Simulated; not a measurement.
**Relaxation of cell and atoms of CaMg6Fe (P1, 8 atoms in the cell) at several settings**

```
CaMg6Fe
1.0
    4.84174     0.00000     0.00000
    0.00000     3.08752     5.94798
    0.00000    -3.08752     5.94798
Ca Mg Fe
1 6 1
Cartesian
 -0.04381   0.03774   9.59930
  0.06270  -1.50065   6.82670
 -0.01421   1.57614   6.92646
 -0.00990   0.00729   4.11688
  2.37673  -1.51202   5.28263
  2.50245   1.46545   5.17694
  2.42574  -0.01835   2.12068
  2.38378  -0.05560   7.53425
```
Moments meant for the start (each program seeds them in its own way; μB, in the order of the atoms Ca Mg Mg Mg Mg Mg Mg Fe): 0.0 0.0 0.0 0.0 0.0 0.0 0.0 4.0.

Base: the program with PBEsol, PAW files made with PBE. Its settings: basis.ecutwfc = 420 eV; kpoints.mp_grid.grid = 4 3 3; hamiltonian.xc = pbesol; hamiltonian.pseudopotentials = {kind: paw} (the program's default PAW files); magnetization.spin_polarized = true; scf.occupations.method = cold; scf.occupations.width = 0.2 eV. Starting volume 22.23 Å³ per atom.

Each line gives the change from the base single point and the result:

- hamiltonian.xc: pbesol → revpbe; relax: default → cell and atoms [DFT, revPBE, plane waves, PAW files made with PBE]: pressure 0.01 GPa; largest force (vector length) 0.004 eV/Å; final cell a = 4.9797 Å, b = 7.4185 Å, c = 6.3522 Å, α = 54.33°, β = γ = 90.00°; final volume per atom 23.83 Å³; relaxation steps 14.
- hamiltonian.dispersion: default → d3bj; relax: default → cell and atoms [DFT, PBEsol-D3BJ, plane waves, PAW files made with PBE]: pressure 0.01 GPa; largest force (vector length) 0.004 eV/Å; final cell a = 4.7901 Å, b = 7.1231 Å, c = 6.1246 Å, α = 53.89°, β = γ = 90.00°; final volume per atom 21.10 Å³; relaxation steps 12.

The starting cell comes from a database of computed structures (which also holds hypothetical and non-ambient phases and stackings), without a prior relaxation at this level. Its atoms were displaced at random from the sites of space group no. 38. With one magnetic atom in the cell only a parallel order is possible. The program's pressure includes its estimate of the finite-basis (Pulay) stress. Without a gap this mesh is coarse (it stands for a supercell whose shortest vector is 19 Å).

Keys are those of the program.
